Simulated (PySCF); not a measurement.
C2H2, singlet, geometry from GFN2-xTB. Base run: PBE0/6-31G in PySCF.

Here is a job for PySCF.
```python
from pyscf import gto, scf, dft

mol = gto.M(
    atom='''
C    -0.423590    0.042112    0.186535
C     0.745887   -0.074154   -0.328464
H    -0.658299    0.735277    0.982251
H    -1.275481   -0.543026   -0.130677
''',
    basis='6-31g',
    charge=0,
    spin=0,
    verbose=4,
)

mf = dft.RKS(mol)
mf.xc = 'pbe0'
mf.kernel()
```

The base run was repeated with changes; each row names its change, and settings that it needs were set with it.

```json
[
 {"change": "base", "E (Eh)": "-77.13361", "HOMO (eV)": "-7.98", "HOMO-LUMO gap (eV)": "5.63", "dipole (D)": "2.48", "core-seconds (rough)": "2"},
 {"change": "functional = m06", "E (Eh)": "-77.17659", "HOMO (eV)": "-7.88", "HOMO-LUMO gap (eV)": "5.73", "dipole (D)": "2.44", "core-seconds (rough)": "2"},
 {"change": "functional = scan", "E (Eh)": "-77.19205", "HOMO (eV)": "-6.74", "HOMO-LUMO gap (eV)": "3.44", "dipole (D)": "2.53", "core-seconds (rough)": "2"},
 {"change": "functional = b97-1", "E (Eh)": "-77.21303", "HOMO (eV)": "-7.69", "HOMO-LUMO gap (eV)": "5.25", "dipole (D)": "2.45", "core-seconds (rough)": "2"},
 {"change": "functional = pbe", "E (Eh)": "-77.12687", "HOMO (eV)": "-6.25", "HOMO-LUMO gap (eV)": "2.71", "dipole (D)": "2.52", "core-seconds (rough)": "2"},
 {"change": "functional = x3lyp", "E (Eh)": "-77.19904", "HOMO (eV)": "-7.74", "HOMO-LUMO gap (eV)": "5.32", "dipole (D)": "2.44", "core-seconds (rough)": "1"},
 {"change": "functional = b3lyp", "E (Eh)": "-77.23985", "HOMO (eV)": "-7.68", "HOMO-LUMO gap (eV)": "5.13", "dipole (D)": "2.44", "core-seconds (rough)": "2"},
 {"change": "functional = pw6b95", "E (Eh)": "-77.33635", "HOMO (eV)": "-8.07", "HOMO-LUMO gap (eV)": "5.82", "dipole (D)": "2.42", "core-seconds (rough)": "2"},
 {"change": "functional = revpbe", "E (Eh)": "-77.21798", "HOMO (eV)": "-6.26", "HOMO-LUMO gap (eV)": "2.78", "dipole (D)": "2.50", "core-seconds (rough)": "2"},
 {"change": "functional = r2scan", "E (Eh)": "-77.18176", "HOMO (eV)": "-6.73", "HOMO-LUMO gap (eV)": "3.46", "dipole (D)": "2.53", "core-seconds (rough)": "3"},
 {"change": "functional = b97m_v", "E (Eh)": "-77.24086", "HOMO (eV)": "-6.88", "HOMO-LUMO gap (eV)": "3.80", "dipole (D)": "2.45", "core-seconds (rough)": "30"},
 {"change": "functional = m06l", "E (Eh)": "-77.22547", "HOMO (eV)": "-6.69", "HOMO-LUMO gap (eV)": "3.49", "dipole (D)": "2.51", "core-seconds (rough)": "2"},
 {"change": "functional = lc_wpbe", "E (Eh)": "-77.16890", "HOMO (eV)": "-11.04", "HOMO-LUMO gap (eV)": "11.26", "dipole (D)": "2.47", "core-seconds (rough)": "2"}
]
```

Totals shift with the method and basis; they matter in differences.
